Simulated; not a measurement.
# Debugging a many-body input for GeS (puckered monolayer (GeS type))

Aim: the lowest exciton of GeS (puckered monolayer (GeS type)). The first input has a fault.

Main program and level: unnamed code; Bethe-Salpeter equation with static RPA screening on LDA, plane waves, PAW.

### Step 1. Starting point

The cell holds 4 atoms: 2 Ge and 2 S. Cell: a = 3.970 Å, b = 3.705 Å, c = 28.000 Å, α = 90.0°, β = 90.0°, γ = 90.0°. Vacuum lies along c.

The structure was relaxed with LDA. The runs that relaxed it are not among those shown. The default PAW set here is soft_2. Its files were made with PBE. The Coulomb interaction is cut off across the vacuum.

### Step 2. First try

input.yaml reads:

```yaml
crystal:
  lattice:
    - [3.9697421728, 0.0, 0.0]
    - [0.0, 3.7053960299, 0.0]
    - [0.0, 0.0, 28.0]
  atoms:
    - { symbol: Ge, position: [0.0914255249, 0.0, 0.5428873897] }
    - { symbol: S, position: [0.5085744751, 0.5, 0.5407494263] }
    - { symbol: Ge, position: [0.5914255249, 0.5, 0.4571126103] }
    - { symbol: S, position: [0.0085744751, 0.0, 0.4592505737] }
  periodic: [true, true, false]
kpoints:
  mp_grid: { grid: [4, 4, 1] }
hamiltonian:
  xc: lda
scf:
  occupations: { method: fixed }
gw:
  n_empty_bands: 434
  ecut_chi: 60
  qp_bands: [v2, c2]
  qp_kpoints: []
  bse: { transition_bands: [v2, c2], scissors: -2.4 }
```

Run with:

```
dft run input.yaml --threads 3 --pin off --max-ram 92160MiB --backend cuda --events-out ev --progress --plain --runs-dir out --devices 1 --max-vram 13GiB  # rebuilt from the run's record
```

Numbers of over 12 decimals in the logs are rounded to 6 here.

Output:

```text
GPUs: using 1 of 1 available (devices: 1).
Engine: dft, x86_64-unknown-linux-gnu
Pseudopotentials: kind: paw
Pseudopotential: Ge, paw, valence charge 14, recommended cutoff 420 eV (normal), Ge.paw
Pseudopotential: S, paw, valence charge 6, recommended cutoff 420 eV (normal), S.paw
Functional definition: SPW92
  exchange = slater_x
  correlation = pw_c
device memory: the entry about to start is reckoned to put 1.6 GiB on a device that reports 32.1 GiB free (of which the cap on the GPU budget leaves the run 13.0 GiB)
GPU FFT provider: cuFFT
GPU libraries: cuBLAS 13.8.2, cuFFT 12.4.0, cuSOLVER 12.3.4
Crystal: 4 atoms, lattice volume = 411.865 Å³
Basis set: ecut = 420 eV, 8021 PW (Γ)
Bands: 24, of which v1, the nominal top of the filled ones, is band 20 counted from 1 (19 counted from 0)
Symmetry: 4 space group operations
Space group: Pmn21 (ITA 31), of the structure as read, at distance tolerance 7.4e-5 Å
k-points: 9 of 16 (time reversal used)
Non-local potential: Ge, projectors of the file, l = 0: 2, l = 1: 2, l = 2: 3, l = 3: 1
Non-local potential: S, projectors of the file, l = 0: 2, l = 1: 2, l = 2: 2
PAW form: soft (Blöchl's): semilocal exchange-correlation on the pseudo side does not see the compensation charge
PAW frozen core: Ge, regenerated for the run's functional, and the local potential with it (the file was generated under x = pbe(κ = 0.804, μ = 0.219515), c = pbe(β = 0.066725))
PAW frozen core: S, regenerated for the run's functional, and the local potential with it (the file was generated under x = pbe(κ = 0.804, μ = 0.219515), c = pbe(β = 0.066725))
PAW one-centre angular grid: Ge, 590 points (default); XC on 64 Gauss nodes
PAW one-centre angular grid: S, 110 points (default); XC on 64 Gauss nodes
Initial density: superposition of atomic densities (neutral atoms: chi_scale 0, normalization atom), corrected by the library's trained network
Initial wavefunctions: pseudopotential atomic-orbital guess
GPU buffer pool allocated for 129600 grid points (all kernels)
GPU transforms: local potential and band sums: pruned to the plane-wave sphere, on 27×25×192
Functional: x = slater, c = lda
SCF iter   1: F=—  HF=-10171.294518 eV  |F-HF|=—  |Δ(HF+E_count)|=         —  Δρ=2.98e-3  dr2=7.31e-2  ethr=1.77e-3  ⟨swp⟩=6.3  Hψ=1026  notcnv=0  defer=12
preconditioner: auto → Resta (q_TF=auto, 1.850 Å⁻¹)  ε∞=1.8  [insulator: Δε(μ)=1.949 eV  Ē_g=8.885 eV  n_scr=48 (ndim 8)  ℏωp=8.2 eV  f_vac=0.764  ε∞_Penn≈1.8  vacuum switching on, ρ_ref=5.7e-3 e/Å³]
SCF iter   2: F=—  HF=-10171.273372 eV  |F-HF|=—  |Δ(HF+E_count)|=   2.11e-2  Δρ=1.17e-3  dr2=5.15e-3  ethr=1.83e-4  ⟨swp⟩=3.6  Hψ=472  notcnv=0  defer=18
SCF iter   3: F=—  HF=-10171.272594 eV  |F-HF|=—  |Δ(HF+E_count)|=   7.78e-4  Δρ=4.20e-4  dr2=8.63e-4  ethr=1.29e-5  ⟨swp⟩=3.0  Hψ=455  notcnv=0  defer=18
SCF iter   4: F=—  HF=-10171.272670 eV  |F-HF|=—  |Δ(HF+E_count)|=   7.54e-5  Δρ=1.27e-4  dr2=7.97e-5  ethr=2.16e-6  ⟨swp⟩=3.0  Hψ=448  notcnv=0  defer=18
SCF iter   5: F=—  HF=-10171.272671 eV  |F-HF|=—  |Δ(HF+E_count)|=   9.82e-7  Δρ=4.13e-5  dr2=9.79e-6  ethr=1.99e-7  ⟨swp⟩=3.1  Hψ=470  notcnv=0  defer=18
SCF iter   6: F=—  HF=-10171.272693 eV  |F-HF|=—  |Δ(HF+E_count)|=   2.22e-5  Δρ=1.23e-5  dr2=1.12e-6  ethr=2.45e-8  ⟨swp⟩=2.8  Hψ=386  notcnv=0  defer=18
SCF iter   7: F=—  HF=-10171.272695 eV  |F-HF|=—  |Δ(HF+E_count)|=   2.40e-6  Δρ=3.80e-6  dr2=1.07e-7  ethr=2.79e-9  ⟨swp⟩=2.9  Hψ=437  notcnv=0  defer=18
SCF iter   8: F=-10171.272695 eV  HF=-10171.272695 eV  |F-HF|=3.48e-9  |Δ(HF+E_count)|=   1.17e-7  Δρ=1.02e-6  dr2=5.13e-9  ethr=2.50e-10  ⟨swp⟩=11.1  Hψ=946  notcnv=0
SCF 1 converged in 8 iterations: F = -10171.272695 eV  dr2 = 5.13e-9
[...]
device memory: the entry about to start is reckoned to put 1.7 GiB (of the 1.9 GiB reckoned in all, the device holds 0.1 GiB already) on a device that reports 31.6 GiB free (of which the cap on the GPU budget leaves the run 12.9 GiB)
NSCF: frozen V_eff on 9 k-points, pencils in batches of 32, up to order 96
[...]
WARN: gw: not made: G₀W₀ refused: gw.bse.scissors = -2.4 eV closes the least direct gap, 1.984523 eV on the levels of the self-consistent loop at fractional k = (0.000000, 0.000000, 0.000000) (k-index 0, counted from 0). Give a shift above -1.984012 eV, or none. The gap that is left must also exceed the exciton binding energy, and this is tested only in the Bethe–Salpeter solve. The run goes on to what it still can, and will not end as completed
SCF converged after 8 iterations
Free energy (F): -10171.272695 eV
Harris-Foulkes:  -10171.272695 eV  (|F-HF|=3.48e-9)
Internal energy: -10171.272695 eV  (E = F + TS)
E sigma→0 (E₀):  -10171.272695 eV
Fermi energy:    -5.187775 eV
--- Per-component energies (eV) ---
  E_band       = -799.254616
  E_kinetic    = 434.760110
  E_local      = -59555.610408  (includes V_loc(G=0)·N_el)
  E_nonlocal   = 893.837712
  E_hartree    = 29179.315551
  E_xc         = -342.498219
  E_vxc        = -304.803395  (∫ρ·V_xc dr)
  E_paw        = -5010.009288  (= ΣΔE_a)
  E_vpaw       = -626.061687  (= ΣTr[D̂ρ^β])
  E_aug_tail   = 0.000589  (compensation charges beyond the density's cutoff)
  E_ewald      = 24224.808209
  E_core_change = 4.123048  (= ΣΔE_core)
  E_smearing   = -0.000000  (= −TS)
  E_closure    = -0.000000  (closes the sum)
  Σ components = -10171.272695   (vs F -10171.272695, Δ=0.00e0)
--- Band table (eV; the first three rows and the last of 9) ---
  k-point 0: bands = [... 16 lower, -8.5704, -6.9992, -6.9628, -5.2862, -3.3017, -2.0482, -0.9187, -0.5475]
  k-point 1: bands = [... 16 lower, -8.0530, -6.9794, -5.7481, -5.6145, -2.9634, -2.5329, -1.8384, -1.1354]
  k-point 2: bands = [... 16 lower, -7.2748, -7.2748, -5.6049, -5.6049, -3.0622, -3.0622, -2.6594, -2.6594]
  k-point 8: bands = [... 16 lower, -9.0537, -9.0537, -6.7774, -6.7774, -1.2495, -1.2495, 0.5831, 0.5831]
```

Elapsed: 5.6 s, on 1 × NVIDIA H100 80GB HBM3 (shared by 6 runs) with 3 threads of AMD EPYC 7R13 (Zen 3), shared host; peak memory 0.96 GiB.

Reading the cycles: dr2 is the Hartree energy of the density residual (eV), the measure of convergence; HF is the Harris–Foulkes estimate of the energy, which meets the free energy F at convergence.

Q: What is the fault?

The self-consistent loop converged; the step after it was not made. The program's words: G₀W₀ refused: gw.bse.scissors = -2.4 eV closes the least direct gap, 1.984523 eV on the levels of the self-consistent loop at fractional k = (0.000000, 0.000000, 0.000000) (k-index 0, counted from 0). Give a shift above -1.984012 eV, or none. The gap that is left must also exceed the exciton binding energy, and this is tested only in the Bethe–Salpeter solve

The fault: negative scissors that close the gap. A shift more negative than minus the least direct gap leaves transitions of zero or negative energy.

### Step 3. A better input

Optical absorption needs the electron-hole interaction, solved here in a basis of vertical transitions on the mesh. The screening is rebuilt for this mesh, statically, with 236 empty bands and 100 eV, which need not match the G0W0 run that gave the shift.

input.yaml, the sections that differ from step 2:

```yaml
kpoints:
  mp_grid: { grid: [10, 12, 1] }
gw:
  n_empty_bands: 236
  ecut_chi: 100
  qp_bands: [v1, c1]
  qp_kpoints: []
  bse:
    transition_bands: [v2, c5]
    qp_source: scissors
    spin: both
    broadening: 0.05
    e_max: 5
    de: 0.05
    n_excitons: 12
    scissors: 0.794
# crystal, hamiltonian, scf: as in step 2
```

Output:

```text
GPUs: using 1 of 1 available (devices: 1).
[...]
GPU FFT provider: cuFFT
GPU libraries: cuBLAS 13.8.2, cuFFT 12.4.0, cuSOLVER 12.3.4
Crystal: 4 atoms, lattice volume = 411.865 Å³
Basis set: ecut = 420 eV, 8021 PW (Γ)
Bands: 24, of which v1, the nominal top of the filled ones, is band 20 counted from 1 (19 counted from 0)
[... 1 set-up line left out ...]
[...]
k-points: 42 of 120 (time reversal used)
[...]
GPU buffer pool allocated for 129600 grid points (all kernels)
[...]
SCF iter   1: F=—  HF=-10171.241239 eV  |F-HF|=—  |Δ(HF+E_count)|=         —  Δρ=2.81e-3  dr2=6.48e-2  ethr=1.77e-3  ⟨swp⟩=7.2  Hψ=4784  notcnv=0  defer=78
[...]
SCF iter   7: F=-10171.221063 eV  HF=-10171.221063 eV  |F-HF|=9.38e-8  |Δ(HF+E_count)|=   2.60e-6  Δρ=3.65e-6  dr2=6.91e-8  ethr=2.50e-10  ⟨swp⟩=11.4  Hψ=5700  notcnv=0
SCF 1 converged in 7 iterations: F = -10171.221063 eV  dr2 = 6.91e-8
[...]
eigenvalues of the whole cell's RPA ε∞ on this k-mesh (on a slab, of 1 + 4πα/V) = 1.1650, 4.3359, 4.3456; static W/v taken at q = 0 is 0.479438
  no quasiparticle row is asked (gw.qp_kpoints: []): no self-energy is formed
--- BSE, the full Hamiltonian: transition bands 19..25 (1-based), QP source scissors Δ = 0.7940 eV, η = 0.0500 eV ---
  direct gap over the transition bands E_g = 2.1573 eV
  independent-particle ε₂ (isotropic): the first peak in photon energy that reaches 0.5 of the largest value on the photon grid stands at 2.9000 eV
  singlet: D = 1242 transitions (at most N_k N_v N_c = 120·2·6), matrices of 6.18 MB by symmetry, their asymmetry as assembled 1.08e-17
    solver: dense (1242 poles)
    ε₂ (isotropic): the first peak in photon energy that reaches 0.5 of the largest value on the photon grid stands at 2.4000 eV
    lowest excitons Ω (binding E_g − Ω): Ω1 = 1.6843 eV (0.4730 eV) Ω2 = 1.6866 eV (0.4707 eV) Ω3 = 2.0838 eV (0.0735 eV)
  triplet (exchange-off; dark — its exciton energies are the physical product): D = 1242 transitions (at most N_k N_v N_c = 120·2·6), matrices of 6.18 MB by symmetry, their asymmetry as assembled 1.10e-17
    solver: dense (1242 poles)
[...]
[key lines of the parts left out:]
SCF converged after 7 iterations
Free energy (F): -10171.221063 eV
Fermi energy:    -4.679128 eV
```

The job ended after 2.6 min (1 × NVIDIA H100 80GB HBM3 (shared by 6 runs) with 3 threads; peak memory 4.8 GiB; 5.7 min of CPU time).

This step gave:

| Item | Value |
| --- | --- |
| lowest singlet exciton | 1.684 eV |
| binding of the lowest state below the direct gap | 0.4730 eV |
| first strong exciton (over a fiftieth of the strongest listed) | 1.684 eV |
| direct gap of the transition levels | 2.157 eV |
| transitions in the window | 1242 |
| lowest triplet exciton | 1.662 eV |
| triplet binding | 0.4951 eV |

The lowest singlet stands at 1.684 eV, 0.473 eV under the least direct gap on its mesh.

### Step 4. Outcome

| Property | Result |
| --- | --- |
| first try | the many-body step was refused after 5.6 s |
| better run | lowest singlet 1.68 eV (10×12×1 mesh, bands v2 to c5, scissors 0.794 eV, screening to 100 eV, broadening 0.05 eV) |

With a shift of +0.79 eV, taken from G0W0, the step runs. The lowest singlet lies at 1.684 eV, 0.473 eV below the direct gap of 2.157 eV and is bright. The many-body steps are scalar-relativistic: spin-orbit coupling is not in them.

[Paths, hosts, dates, memory and timing lines, banners, echoed tables and standing remarks are left out of the program output.]

[Logs are printed without paths, hosts, clocks, repeated set-up lines and the standing remarks that a program may print on its own settings, such as how far it seeks lower states.]

[Runs of the session that timed out or met a known fault of the program may be left out.]

[Cells called generated may have been cut or substituted from an entry of the Crystallography Open Database or the Materials Project.]

[Hosts, paths, dates, database ids (printed as entryN), source tags and the programs' standing remarks are cut or masked in the printed files.]
